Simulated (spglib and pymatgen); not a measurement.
```cif
data_Dy12Ga20
_chemical_formula_sum 'Dy12 Ga20'
_space_group_name_H-M_alt 'Pnma'
_space_group_IT_number 62
_space_group_name_Hall '-P 2ac 2n'
_cell_length_a 11.36589
_cell_length_b 9.61058
_cell_length_c 6.10229
_cell_angle_alpha 90.000
_cell_angle_beta 90.000
_cell_angle_gamma 90.000
loop_
_atom_site_label
_atom_site_type_symbol
_atom_site_symmetry_multiplicity
_atom_site_Wyckoff_symbol
_atom_site_fract_x
_atom_site_fract_y
_atom_site_fract_z
_atom_site_occupancy
Dy1 Dy 4 c 0.07770 0.25000 0.84900 1
Dy2 Dy 8 d 0.14855 0.51141 0.38937 1
Ga1 Ga 8 d 0.41054 0.05392 0.37166 1
Ga2 Ga 4 c 0.25193 0.25000 0.18012 1
Ga3 Ga 4 c 0.00557 0.25000 0.36992 1
Ga4 Ga 4 c 0.19642 0.75000 0.09493 1
```

### Question
Decompose the zone-centre vibrations into irreducible representations and say which are IR or Raman active.

### Answer
Point group mmm, 32 atoms in the primitive cell, 96 modes. Γ = 14Ag + 10B1g + 14B2g + 10B3g + 10Au + 14B1u + 10B2u + 14B3u. Acoustic: B1u + B2u + B3u. IR active: 13B1u + 9B2u + 13B3u. Raman active: 14Ag + 10B1g + 14B2g + 10B3g. Silent: 10Au. (Labels as in phonopy's character tables, standard setting.)

### Question
Which tensor components does the point group allow?

### Answer
- Point group = mmm
- Centre of inversion = yes
- Chiral (Sohncke) group = no
- Spontaneous polarisation = forbidden
- Dielectric tensor = 3 independent; non-zero ε11, ε22, ε33
- Piezoelectric tensor = all zero
- Elastic tensor = 9 independent; non-zero C11, C12, C13, C22, C23, C33, C44, C55, C66

(Cartesian frame: a along x, b in the xy plane; Voigt indices.)

Structure: Materials Project mp-1196980, relaxed with DFT. By spglib and pymatgen, symprec 0.01 Å.
